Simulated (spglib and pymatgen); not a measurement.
```cif
data_O20Sr8Tl8
_chemical_formula_sum 'Sr8 Tl8 O20'
_space_group_name_H-M_alt 'Cmc21'
_space_group_IT_number 36
_space_group_name_Hall 'C 2c -2'
_cell_length_a 3.52276
_cell_length_b 11.54816
_cell_length_c 13.94111
_cell_angle_alpha 90.000
_cell_angle_beta 90.000
_cell_angle_gamma 90.000
loop_
_atom_site_label
_atom_site_type_symbol
_atom_site_symmetry_multiplicity
_atom_site_Wyckoff_symbol
_atom_site_fract_x
_atom_site_fract_y
_atom_site_fract_z
_atom_site_occupancy
Sr1 Sr 4 a 0.00000 0.53160 0.26380 1
Sr2 Sr 4 a 0.00000 0.28680 0.11120 1
Tl1 Tl 4 a 0.00000 0.01150 0.99820 1
Tl2 Tl 4 a 0.00000 0.26230 0.39180 1
O1 O 4 a 0.00000 0.62020 0.44370 1
O2 O 4 a 0.00000 0.66040 0.03270 1
O3 O 4 a 0.00000 0.18200 0.25920 1
O4 O 4 a 0.00000 0.09470 0.86090 1
O5 O 4 a 0.00000 0.05840 0.63860 1
```

Task: With the formal charges Sr +2, Tl +3, O -2, give the electrostatic site potentials and the Ewald energy per formula unit.

Result: Ewald energy -232.75 eV per Sr2Tl2O5 (-22457 kJ/mol). Potentials: Sr (4a at 0.000, 0.532, 0.264) -21.66 V, Sr (4a at 0.000, 0.287, 0.111) -20.45 V, Tl (4a at 0.000, 0.011, 0.998) -28.28 V, Tl (4a at 0.000, 0.262, 0.392) -28.68 V, O (4a at 0.000, 0.620, 0.444) 22.88 V, O (4a at 0.000, 0.660, 0.033) 22.46 V, O (4a at 0.000, 0.182, 0.259) 19.06 V, O (4a at 0.000, 0.095, 0.861) 21.61 V, O (4a at 0.000, 0.058, 0.639) 19.20 V (zero of potential: the cell average). This is the point-charge term alone, without repulsion, polarisation or covalency.

Coordinates from mp-1218526 of the Materials Project (computed, not measured). By spglib and pymatgen, symprec 0.01 Å.
